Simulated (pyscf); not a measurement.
H₆B₃N₃ (SMILES B1NBNBN1) + SiH₄ (SMILES [SiH4]) → H₂B–NH–BH–NH–BH–NH–SiH₃ (SMILES BNBNBN[SiH3]) (concerted two-bond exchange; singlet surface; B–N, H–Si broken, B–H, N–Si formed). Structures and frequencies: ωB97X-D3(BJ)/def2-SVP in PySCF. Energies in kcal/mol from the separated reactants.

| level | barrier | reaction energy |
|---|---|---|
| ωB97X-D3(BJ)/def2-TZVP | ? | +15.7 |
| PBE/def2-TZVP | 34.1 | +19.7 |
| r²SCAN/def2-TZVP | ? | ? |
| PBE0-D3(BJ)/def2-TZVP | 31.2 | +17.8 |
| M06-2X/def2-TZVP | 34.2 | +15.3 |
| HF/def2-TZVP | 54.0 | +18.7 |

Q: Complete the blanks.

A: 
- ωB97X-D3(BJ)/def2-TZVP, barrier: 32.2
- r²SCAN/def2-TZVP, barrier: 33.8
- r²SCAN/def2-TZVP, reaction energy: +18.4

The functionals in the table span 3.0 kcal/mol in this barrier, from PBE0-D3(BJ) to M06-2X. What is counted as broken (B–N) persists as a longer contact in the product adduct; parting that adduct is a step of its own. One saddle was located; it need not be the lowest between these sides.
